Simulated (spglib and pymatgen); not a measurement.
Space group P-6m2 (No. 187); a = 3.5884 Å, b = 3.5884 Å, c = 5.7549 Å, α = 90.00°, β = 90.00°, γ = 120.00°

```
atom  site  symmetry       x       y       z
----  ----  --------  ------  ------  ------
Dy      1f      -6m2  0.6667  0.3333  0.5000
Ho      1c      -6m2  0.3333  0.6667  0.0000
```

In a 2×2×2 supercell of the conventional cell, repeated periodically, the Ho atom at (0.3333, 0.6667, 0.0000) of the first cell is replaced by Sc; no atom relaxes.

Problem. Give the symmetry of the changed crystal and its independent sites.

Solution. Hexagonal, point group -6m2 (order 12, from 12), Pearson symbol hP16. (No energy is implied.) Sites in one of the equivalent settings:

Space group P-6m2 (No. 187); a = b = 7.1768 Å, c = 11.5097 Å, α = β = 90.00°, γ = 120.00°

| atom | site | symmetry | x | y | z |
|---|---|---|---|---|---|
| Dy | 6n | .m. | 0.1667 | 0.3333 | 0.2500 |
| Dy | 2i | 3m. | 0.6667 | 0.3333 | 0.2500 |
| Sc | 1a | -6m2 | 0.0000 | 0.0000 | 0.0000 |
| Ho | 1b | -6m2 | 0.0000 | 0.0000 | 0.5000 |
| Ho | 3j | mm2 | 0.0000 | 0.5000 | 0.0000 |
| Ho | 3k | mm2 | 0.5000 | 0.5000 | 0.5000 |

Coordinates from mp-1225502 of the Materials Project (computed, not measured). (spglib and pymatgen; tolerance 0.01 Å.)
